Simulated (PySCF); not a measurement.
Cl2F2HMoN, SMILES [NH]=[Mo]([F])([F])([Cl])[Cl], multiplicity 1. Coordinates come from a PBE0-D3(BJ)/def2-SVP optimisation. The spin state was assumed, not searched. The structure was generated by enumeration; whether it is a known compound was not checked. The def2 effective core potentials stand for the cores of Mo; spin–orbit coupling is left out.

The numbers are results of PBE0-D3(BJ)/def2-SVP (PySCF), not measurements.

Harmonic wavenumbers (cm⁻¹): 80, 161, 214, 232, 240, 273, 284, 351, 408, 484, 585, 661, 717, 1121, 3642. Rotational constants (GHz): 2.593, 1.194, 1.066; symmetry number 2.

Problem. Work out the zero-point energy and the ideal-gas rigid-rotor harmonic-oscillator thermochemistry at 298.15 K and 1 atm.

Solution. ZPE = ½ Σ hcν = ½ × 9453 cm⁻¹ = 56.54 kJ/mol. H − E(el) = 80.03 kJ/mol. Entropy in J/(mol K): translation 176.01, rotation 115.43, vibration 80.16, total 371.60. G − E(el) = -30.76 kJ/mol. Cp = 116.98 J/(mol K). Modes under 150 cm⁻¹ make the vibrational entropy uncertain.
